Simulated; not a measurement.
# Li3Fe3NiO8: paramagnetic NMR shifts

Wanted: contact shifts and dipolar anisotropies of 7Li, 17O and Ni in paramagnetic Li3Fe3NiO8 at 298 K.

Method: DFT, PBEsol+U, plane-wave PAW, default files (PAW set soft_2), collinear spin, scalar-relativistic.

## Step 1: Starting point

It takes space group R-3m (No. 166, trigonal). Conventional cell: a = 5.902 Å, b = 5.902 Å, c = 14.627 Å, α = 90.00°, β = 90.00°, γ = 120.00°. Ni has 6 O at 1.89 Å nearest. Fe has 6 O at 2.03 to 2.05 Å nearest. Nearest to O lie 1 Ni at 1.89 Å and 2 Fe at 2.05 Å and 2 Li at 2.16 Å. Nearest to O lie 3 Fe at 2.03 Å and 3 Li at 2.16 Å. Nearest to Li lie 6 O at 2.16 Å. Farther neighbours and most contacts between anions are not listed.

As a file:

```cif
data_structure
_symmetry_space_group_name_H-M 'P 1'
_symmetry_Int_Tables_number 1
_cell_length_a 5.9484
_cell_length_b 5.9484
_cell_length_c 5.9484
_cell_angle_alpha 59.488
_cell_angle_beta 59.488
_cell_angle_gamma 59.488
_cell_volume 147.10
loop_
_atom_site_label
_atom_site_type_symbol
_atom_site_fract_x
_atom_site_fract_y
_atom_site_fract_z
_atom_site_occupancy
Ni1 Ni 0.00000 0.00000 0.00000 1
Fe2 Fe 0.50000 0.50000 0.00000 1
Fe3 Fe 0.00000 0.50000 0.50000 1
Fe4 Fe 0.50000 0.00000 0.50000 1
O5 O 0.77465 0.77465 0.23737 1
O6 O 0.23737 0.77465 0.77465 1
O7 O 0.77465 0.23737 0.77465 1
O8 O 0.22535 0.22535 0.76263 1
O9 O 0.25765 0.25765 0.25765 1
O10 O 0.76263 0.22535 0.22535 1
O11 O 0.22535 0.76263 0.22535 1
O12 O 0.74235 0.74235 0.74235 1
Li13 Li 0.00000 0.00000 0.50000 1
Li14 Li 0.50000 0.00000 0.00000 1
Li15 Li 0.00000 0.50000 0.00000 1
```

The cell is a computed entry of the Materials Project; it need not be the form that is stable at ambient conditions. The atoms were relaxed beforehand at this level of theory at fixed cell, with all moments parallel.

## Step 2: Saturated spin state

With all Fe moments parallel, the spin density at each nucleus is that of the fully magnetised paramagnet. A Hubbard U holds the open shell closer to the ion than the plain functional does, which changes how much spin reaches the ligands.

Input file input.yaml:

```yaml
crystal:
  lattice:
    - [2.9511719492, 1.7038599193, 4.87555418]
    - [-2.9511719492, 1.7038599193, 4.87555418]
    - [0.0, -3.4077198386, 4.87555418]
  atoms:
    - { symbol: Ni, position: [0.0, 0.0, 0.0] }
    - { symbol: Fe, position: [0.5, 0.5, 0.0], spin: 5.0 }
    - { symbol: Fe, position: [0.0, 0.5, 0.5], spin: 5.0 }
    - { symbol: Fe, position: [0.5, 0.0, 0.5], spin: 5.0 }
    - { symbol: O, position: [0.7746532296, 0.7746532296, 0.2373728467] }
    - { symbol: O, position: [0.2373728467, 0.7746532296, 0.7746532296] }
    - { symbol: O, position: [0.7746532296, 0.2373728467, 0.7746532296] }
    - { symbol: O, position: [0.2253467704, 0.2253467704, 0.7626271533] }
    - { symbol: O, position: [0.2576542476, 0.2576542476, 0.2576542476] }
    - { symbol: O, position: [0.7626271533, 0.2253467704, 0.2253467704] }
    - { symbol: O, position: [0.2253467704, 0.7626271533, 0.2253467704] }
    - { symbol: O, position: [0.7423457524, 0.7423457524, 0.7423457524] }
    - { symbol: Li, position: [0.0, 0.0, 0.5] }
    - { symbol: Li, position: [0.5, 0.0, 0.0] }
    - { symbol: Li, position: [0.0, 0.5, 0.0] }
magnetization:
  spin_polarized: true
kpoints:
  mp_grid: { grid: [4, 4, 4] }
scf:
  lower_state_search: "off"
  occupations: { method: fermi_dirac, width: 0.02 }
hamiltonian:
  xc: pbesol
  hubbard: [{ species: Fe, l: d, u_eff: 4 }]
output:
  efg:
    contact_densities: true
    quadrupole_moments_barn: { Ni: 0.162, O: -0.02558, Li: -0.0401 }
  forces: false
  write_density: true
  write_potential: true
  elf: true
  volumetric_format: npy
```

On the command line:

```
> dft run input.yaml --threads 4 --pin off --max-ram 8192MiB --backend cpu --events-out ev --progress --plain --runs-dir out
```

Numbers of over 12 decimals in the logs are rounded to 6 here.

The log of the run:

```text
[a pick of lines, long numbers rounded; other set-up, energy and force rows are left out]
Functional definition: PBEsol
Crystal: 15 atoms, lattice volume = 147.097 Å³
Basis set: ecut = 420 eV, 2843 PW (Γ)
Symmetry: 12 space group operations
Magnetic group: BNS 166.97 (UNI 1327), of the structure as read, at distance tolerance 5.3e-5 Å
k-points: 13 of 64
Functional: x = pbesol(κ = 0.804, μ = 0.123457), c = pbesol(β = 0.046)
SCF iter   1: F=—  HF=-24247.717835 eV  |F-HF|=—  |Δ(HF+E_count)|=         —  Δρ=1.40e-1 (↑9.28e-2 ↓1.40e-1)  dr2=5.64e1  dr2_m=2.82e0  M=13.201 μB ∫|m|=13.287 μB  β_m=0.30  ethr=3.10e-3  ⟨swp⟩=6.1  Hψ=7967  notcnv=0  defer=9
preconditioner: auto → Kerker (q_TF=auto, 2.648 Å⁻¹)  [metal: Δε(μ)=0.016 eV  Ē_g=13.310 eV  σ=0.020 eV  W_gap=0.20  n_scr=58 (ndim 8)  ℏωp=28.2 eV  f_vac=0.023  D(μ)=11.55/eV (n_scr^D=136)]
SCF iter   2: F=—  HF=-24242.792861 eV  |F-HF|=—  |Δ(HF+E_count)|=    4.92e0  Δρ=4.89e-2 (↑4.89e-2 ↓4.76e-2)  dr2=6.09e0  dr2_m=3.10e-1  M=15.000 μB ∫|m|=15.000 μB  β_m=1.00  ethr=3.10e-3  ⟨swp⟩=4.0  Hψ=4897  notcnv=0  defer=279
preconditioner: auto → Resta (q_TF=auto, 2.648 Å⁻¹)  ε∞=5.6  [insulator: Δε(μ)=0.724 eV  Ē_g=13.220 eV  σ=0.020 eV  W_gap=1.00  n_scr=58 (ndim 8)  ℏωp=28.2 eV  f_vac=0.021  D(μ)=0.00/eV (n_scr^D=0)  ε∞_Penn≈5.6]
SCF iter   3: F=—  HF=-24242.628400 eV  |F-HF|=—  |Δ(HF+E_count)|=   1.64e-1  Δρ=2.13e-2 (↑2.13e-2 ↓2.05e-2)  dr2=2.08e0  dr2_m=2.61e-2  M=15.000 μB ∫|m|=15.003 μB  β_m=0.30  ethr=3.10e-3  ⟨swp⟩=3.0  Hψ=4413  notcnv=0  defer=287
SCF iter   4: F=—  HF=-24242.728693 eV  |F-HF|=—  |Δ(HF+E_count)|=   1.00e-1  Δρ=1.45e-2 (↑1.44e-2 ↓1.45e-2)  dr2=6.59e-1  dr2_m=2.93e-2  M=15.000 μB ∫|m|=15.004 μB  β_m=0.30  ethr=1.69e-3  ⟨swp⟩=2.0  Hψ=2707  notcnv=0  defer=283
SCF iter   5: F=—  HF=-24242.925531 eV  |F-HF|=—  |Δ(HF+E_count)|=   1.97e-1  Δρ=8.48e-3 (↑7.95e-3 ↓8.48e-3)  dr2=2.44e-1  dr2_m=1.86e-2  M=15.000 μB ∫|m|=15.005 μB  β_m=0.30  ethr=5.36e-4  ⟨swp⟩=3.0  Hψ=4042  notcnv=0  defer=287
SCF iter   6: F=—  HF=-24242.949595 eV  |F-HF|=—  |Δ(HF+E_count)|=   2.41e-2  Δρ=4.27e-3 (↑4.27e-3 ↓3.07e-3)  dr2=4.73e-2  dr2_m=9.64e-3  M=15.000 μB ∫|m|=15.007 μB  β_m=0.30  ethr=1.98e-4  ⟨swp⟩=2.0  Hψ=2634  notcnv=0  defer=290
SCF iter   7: F=—  HF=-24242.962948 eV  |F-HF|=—  |Δ(HF+E_count)|=   1.34e-2  Δρ=3.08e-3 (↑3.08e-3 ↓2.79e-3)  dr2=7.44e-3  dr2_m=8.03e-3  M=15.000 μB ∫|m|=15.007 μB  β_m=0.30  ethr=3.84e-5  ⟨swp⟩=2.0  Hψ=2300  notcnv=0  defer=290
SCF iter   8: F=—  HF=-24242.980768 eV  |F-HF|=—  |Δ(HF+E_count)|=   1.78e-2  Δρ=2.75e-3 (↑2.29e-3 ↓2.75e-3)  dr2=6.32e-3  dr2_m=6.40e-3  M=15.000 μB ∫|m|=15.008 μB  β_m=0.65  ethr=6.04e-6  ⟨swp⟩=2.0  Hψ=2583  notcnv=0  defer=290
SCF iter   9: F=—  HF=-24243.006516 eV  |F-HF|=—  |Δ(HF+E_count)|=   2.57e-2  Δρ=1.29e-3 (↑1.29e-3 ↓1.08e-3)  dr2=5.64e-3  dr2_m=9.36e-5  M=15.000 μB ∫|m|=15.012 μB  β_m=0.58  ethr=5.14e-6  ⟨swp⟩=2.8  Hψ=3892  notcnv=0  defer=290
SCF iter  10: F=—  HF=-24243.005732 eV  |F-HF|=—  |Δ(HF+E_count)|=   7.85e-4  Δρ=8.32e-4 (↑2.69e-4 ↓8.32e-4)  dr2=1.68e-3  dr2_m=2.21e-4  M=15.000 μB ∫|m|=15.013 μB  β_m=0.65  ethr=4.58e-6  ⟨swp⟩=2.0  Hψ=3670  notcnv=0  defer=290
SCF iter  11: F=—  HF=-24243.006203 eV  |F-HF|=—  |Δ(HF+E_count)|=   4.71e-4  Δρ=8.67e-4 (↑8.67e-4 ↓8.21e-4)  dr2=2.96e-3  dr2_m=1.61e-5  M=15.000 μB ∫|m|=15.013 μB  β_m=0.47  ethr=1.37e-6  ⟨swp⟩=2.0  Hψ=3642  notcnv=0  defer=290
SCF iter  12: F=—  HF=-24243.005963 eV  |F-HF|=—  |Δ(HF+E_count)|=   2.41e-4  Δρ=2.46e-4 (↑2.46e-4 ↓2.03e-4)  dr2=2.76e-4  dr2_m=3.06e-6  M=15.000 μB ∫|m|=15.013 μB  β_m=0.74  ethr=1.37e-6  ⟨swp⟩=2.0  Hψ=2419  notcnv=0  defer=290
SCF iter  13: F=—  HF=-24243.006098 eV  |F-HF|=—  |Δ(HF+E_count)|=   1.36e-4  Δρ=8.00e-5 (↑7.88e-5 ↓8.00e-5)  dr2=5.49e-5  dr2_m=8.73e-7  M=15.000 μB ∫|m|=15.013 μB  β_m=0.80  ethr=2.25e-7  ⟨swp⟩=2.0  Hψ=2689  notcnv=0  defer=290
SCF iter  14: F=—  HF=-24243.006145 eV  |F-HF|=—  |Δ(HF+E_count)|=   4.67e-5  Δρ=8.83e-5 (↑8.35e-5 ↓8.83e-5)  dr2=3.54e-5  dr2_m=1.86e-7  M=15.000 μB ∫|m|=15.013 μB  β_m=0.74  ethr=4.47e-8  ⟨swp⟩=2.1  Hψ=2897  notcnv=0  defer=290
SCF iter  15: F=—  HF=-24243.006149 eV  |F-HF|=—  |Δ(HF+E_count)|=   4.20e-6  Δρ=3.69e-5 (↑3.69e-5 ↓3.09e-5)  dr2=5.56e-6  dr2_m=5.91e-8  M=15.000 μB ∫|m|=15.013 μB  β_m=0.79  ethr=2.88e-8  ⟨swp⟩=2.0  Hψ=2600  notcnv=0  defer=290
SCF iter  16: F=—  HF=-24243.006150 eV  |F-HF|=—  |Δ(HF+E_count)|=   7.47e-7  Δρ=9.97e-6 (↑9.97e-6 ↓8.37e-6)  dr2=2.92e-7  dr2_m=1.39e-8  M=15.000 μB ∫|m|=15.013 μB  β_m=0.77  ethr=4.52e-9  ⟨swp⟩=2.0  Hψ=2474  notcnv=0  defer=290
SCF iter  17: F=—  HF=-24243.006150 eV  |F-HF|=—  |Δ(HF+E_count)|=   1.12e-7  Δρ=6.96e-6 (↑4.01e-6 ↓6.96e-6)  dr2=1.22e-7  dr2_m=5.06e-9  M=15.000 μB ∫|m|=15.013 μB  β_m=0.89  ethr=8.13e-11  ⟨swp⟩=10.9  Hψ=9002  notcnv=0
SCF iter  18: F=-24243.006150 eV  HF=-24243.006150 eV  |F-HF|=1.31e-9  |Δ(HF+E_count)|=   5.96e-9  Δρ=1.39e-6 (↑4.66e-7 ↓1.39e-6)  dr2=2.41e-9  dr2_m=7.21e-10  M=15.000 μB ∫|m|=15.013 μB  ethr=8.13e-11  ⟨swp⟩=2.0  Hψ=3883  notcnv=0
SCF 1 converged in 18 iterations: F = -24243.006150 eV  dr2 = 2.41e-9
SCF converged after 18 iterations
Magnetization: 15.0000 μB (69.0000 up, 54.0000 down)
Absolute magnetization: 15.0165 μB (∫|ρ↑−ρ↓|, with the PAW one-centre terms)
Per-site moments (μB) at R_I (Å): [(0.032280, 0.779186), (3.915177, 0.838141), (3.915177, 0.838141), (3.915177, 0.838141), (0.208666, 0.779186), (0.208666, 0.779186), (0.208666, 0.779186), (0.208666, 0.779186), (0.329024, 0.838141), (0.208666, 0.779186), (0.208666, 0.779186), (0.329024, 0.838141), (0.011107, 0.890125), (0.011107, 0.890125), (0.011107, 0.890125)]
Free energy (F): -24243.006150 eV
Fermi energy:    8.506305 eV
--- PAW observables at the nuclei: V_zz in 10²¹ V/m², potentials from the cell's mean, atoms counted from 1 ---
  atom   1  Ni V_zz =    -1.922408   η = 0.0000   by run symmetry: allowed   C_q = -7.5303 MHz
            electrostatic potential = -3564.537936 V   contact ρ = 130129.895493 e/Å³   contact ρ_s (e/Å³): all electrons +0.552635, valence +0.639206
  atom   2  Fe V_zz =    +4.421158   η = 0.0304   by run symmetry: allowed
            electrostatic potential = -3200.482225 V   contact ρ = 100344.566912 e/Å³   contact ρ_s (e/Å³): all electrons -3.815750, valence +6.688797
  atom   3  Fe V_zz =    +4.421158   η = 0.0304   by run symmetry: allowed
            electrostatic potential = -3200.482225 V   contact ρ = 100344.566913 e/Å³   contact ρ_s (e/Å³): all electrons -3.815751, valence +6.688797
  atom   4  Fe V_zz =    +4.421158   η = 0.0304   by run symmetry: allowed
            electrostatic potential = -3200.482225 V   contact ρ = 100344.566913 e/Å³   contact ρ_s (e/Å³): all electrons -3.815751, valence +6.688797
  atom   5  O  V_zz =    +8.442800   η = 0.1232   by run symmetry: allowed   C_q = -5.2221 MHz
            electrostatic potential = -622.453072 V   contact ρ = 2144.628949 e/Å³   contact ρ_s (e/Å³): all electrons +0.988355, valence +1.356473
  atom   6  O  V_zz =    +8.442800   η = 0.1232   by run symmetry: allowed   C_q = -5.2221 MHz
            electrostatic potential = -622.453072 V   contact ρ = 2144.628949 e/Å³   contact ρ_s (e/Å³): all electrons +0.988355, valence +1.356473
  atom   7  O  V_zz =    +8.442800   η = 0.1232   by run symmetry: allowed   C_q = -5.2221 MHz
            electrostatic potential = -622.453072 V   contact ρ = 2144.628949 e/Å³   contact ρ_s (e/Å³): all electrons +0.988355, valence +1.356473
  atom   8  O  V_zz =    +8.442800   η = 0.1232   by run symmetry: allowed   C_q = -5.2221 MHz
            electrostatic potential = -622.453072 V   contact ρ = 2144.628949 e/Å³   contact ρ_s (e/Å³): all electrons +0.988355, valence +1.356473
  atom   9  O  V_zz =    -0.402124   η = 0.0000   by run symmetry: allowed   C_q = +0.2487 MHz
            electrostatic potential = -622.748741 V   contact ρ = 2143.637467 e/Å³   contact ρ_s (e/Å³): all electrons +1.465756, valence +2.025498
  atom  10  O  V_zz =    +8.442800   η = 0.1232   by run symmetry: allowed   C_q = -5.2221 MHz
            electrostatic potential = -622.453072 V   contact ρ = 2144.628949 e/Å³   contact ρ_s (e/Å³): all electrons +0.988355, valence +1.356473
  atom  11  O  V_zz =    +8.442800   η = 0.1232   by run symmetry: allowed   C_q = -5.2221 MHz
            electrostatic potential = -622.453072 V   contact ρ = 2144.628949 e/Å³   contact ρ_s (e/Å³): all electrons +0.988355, valence +1.356473
  atom  12  O  V_zz =    -0.402124   η = 0.0000   by run symmetry: allowed   C_q = +0.2487 MHz
            electrostatic potential = -622.748741 V   contact ρ = 2143.637467 e/Å³   contact ρ_s (e/Å³): all electrons +1.465756, valence +2.025498
  atom  13  Li V_zz =    -0.042543   η = 0.0752   by run symmetry: allowed   C_q = +0.0412 MHz
            electrostatic potential = -170.928626 V   contact ρ = 92.909704 e/Å³   contact ρ_s (e/Å³): all electrons +0.056516, valence +0.056340
  atom  14  Li V_zz =    -0.042543   η = 0.0752   by run symmetry: allowed   C_q = +0.0412 MHz
            electrostatic potential = -170.928626 V   contact ρ = 92.909705 e/Å³   contact ρ_s (e/Å³): all electrons +0.056516, valence +0.056340
  atom  15  Li V_zz =    -0.042543   η = 0.0752   by run symmetry: allowed   C_q = +0.0412 MHz
            electrostatic potential = -170.928626 V   contact ρ = 92.909705 e/Å³   contact ρ_s (e/Å³): all electrons +0.056516, valence +0.056340
--- Band table (eV; the first three rows and the last of 26) ---
  k-point 0 ↑: bands = ["-95.9805", "-82.7845", "-82.7805", "-82.7805", "-56.5347", "-56.5347", "-56.3730", "-48.9712", "-48.9553", "-48.9553", "-48.8616", "-48.8616", "-48.8509", "-48.8410", "-48.8146", "-48.8146", "-34.8397", "-34.8225", "-34.8225", "-10.7805", "-9.5383", "-9.3350", "-9.3350", "-9.3069", "-9.3069", "-9.2703", "-9.1235", "0.1472", "0.2524", "0.2524", "0.4526", "0.8626", "0.8626", "1.0621", "1.2063", [...]
  k-point 1 ↑: bands = ["-95.9803", "-82.7838", "-82.7808", "-82.7804", "-56.5348", "-56.5347", "-56.3730", "-48.9690", "-48.9570", "-48.9551", "-48.8613", "-48.8587", "-48.8468", "-48.8436", "-48.8200", "-48.8153", "-34.8374", "-34.8247", "-34.8224", "-10.6248", "-9.6844", "-9.4288", "-9.4204", "-9.3168", "-9.2399", "-9.2288", "-9.1204", "0.3446", "0.4167", "0.4524", "0.6134", "0.8911", "0.9126", "1.0116", "1.1677", [...]
  k-point 2 ↑: bands = ["-95.9801", "-82.7829", "-82.7813", "-82.7802", "-56.5349", "-56.5348", "-56.3730", "-48.9655", "-48.9599", "-48.9550", "-48.8610", "-48.8535", "-48.8485", "-48.8387", "-48.8293", "-48.8161", "-34.8337", "-34.8282", "-34.8222", "-10.3354", "-10.0132", "-9.4631", "-9.4053", "-9.3768", "-9.2392", "-9.1932", "-9.1038", "0.5034", "0.6335", "0.6873", "0.8756", "0.9391", "0.9928", "1.0215", "1.0977" [...]
  k-point 12 ↓: bands = ["-95.9400", "-77.8782", "-77.8730", "-77.8730", "-56.4814", "-56.4814", "-56.3632", "-44.1607", "-44.1343", "-44.1343", "-44.0830", "-44.0691", "-44.0691", "-44.0387", "-44.0377", "-44.0377", "-34.8256", "-34.8086", "-34.8086", "-10.2534", "-8.8842", "-8.8842", "-8.8801", "-8.7982", "-8.7982", "-8.7961", "-8.5798", "2.3041", "2.3041", "2.5939", "3.4321", "3.4701", "3.4701", "3.7212", "3.8864" [...]
Occupation matrices written to <dir>
```

Run time: 11 s. Hardware: 4 threads of Arm Neoverse V2, shared host; peak memory 0.85 GiB; 40 s of CPU time.

The cell holds 15.00 μB on 3 Fe, so S = 2.50. The contact field is B = (2μ₀/3) μB ρ_s, 7.769 T for 1 e/Å³, and A_iso = γB/(2πS) sums over all ions. The valence part leaves out the polarisation of the shells that the files keep in the core (H has none; for Li and Na most or all inner electrons count as valence):

```csv
site,atom,atoms in cell,links to Fe,field (T),valence part (T),A_iso (MHz)
Li,13,3,10 Fe through links of 90° (8) and 168 to 175° (6),0.439,0.438,2.91
O(1),5,6,bonded to 2 Fe at 2.05 Å,7.68,10.5,-17.7
O(2),9,2,bonded to 3 Fe at 2.03 Å,11.4,15.7,-26.3
Ni,1,1,6 Fe through links of 97° (12),4.29,4.97,-6.55
```

Spin density in the ac plane of the conventional cell at fractional y = 0.000, with atoms of Ni and Fe and O and Li within 0.2 Å of it.

Ten even steps from '0' (0.00 × 1e0 e/Å³) to '9' (6.30 × 1e0 e/Å³), each cell a mean:
```
0000000462000000
0000000000000000
0000000000000000
0000000000000000
0000000000000000
0000000000000000
0000000000000000
0000000000000000
0000000000000000
0000000000000000
0000000000000000
0000000000000000
0000000000000000
0000000000000000
0000000000000000
0000000000000000
0000000000000000
0000000000000000
0000000000000000
0000000000000000
0000000000000000
0000000000000000
0000000000000000
0000001693000000
```
Columns run along a (5.9 Å), rows up along c (14.6 Å), edges of the conventional cell, whose origin can differ from the input's. Atoms in or near the plane, at fractional coordinates: Ni at (0.00, 0.00), Fe at (0.50, 0.00), O at (0.51, 0.26), O at (0.49, 0.74), O at (0.00, 0.26), O at (0.00, 0.74), Li at (0.50, 0.50).

(Part 1 of 2 ends here.)

[Logs are printed without paths, hosts, clocks, repeated set-up lines and the standing remarks that a program may print on its own settings, such as how far it seeks lower states.]

[Hosts, paths, dates, database ids (printed as entryN), source tags and the programs' standing remarks are cut or masked in the printed files.]
